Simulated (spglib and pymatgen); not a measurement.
Space group Pnma (No. 62); a = 7.526 Å, b = 7.048 Å, c = 5.670 Å, α = 90.00°, β = 90.00°, γ = 90.00°

| atom | site | symmetry | x | y | z |
|---|---|---|---|---|---|
| Sm | 4c | .m. | 0.0311 | 0.2500 | 0.6484 |
| Ge | 4c | .m. | 0.3777 | 0.2500 | 0.3517 |
| Pd | 8d | 1 | 0.1789 | 0.0520 | 0.0884 |

Task: How many optical modes are there at Γ, of which symmetry, and which show in IR and Raman spectra?

Result: Point group mmm, 16 atoms in the primitive cell, 48 modes. Γ = 7Ag + 5B1g + 7B2g + 5B3g + 5Au + 7B1u + 5B2u + 7B3u. Acoustic: B1u + B2u + B3u. IR active: 6B1u + 4B2u + 6B3u. Raman active: 7Ag + 5B1g + 7B2g + 5B3g. Silent: 5Au. (Labels as in phonopy's character tables, standard setting.)

Coordinates from mp-1188088 of the Materials Project (computed, not measured). Analysis: spglib and pymatgen, 0.01 Å.
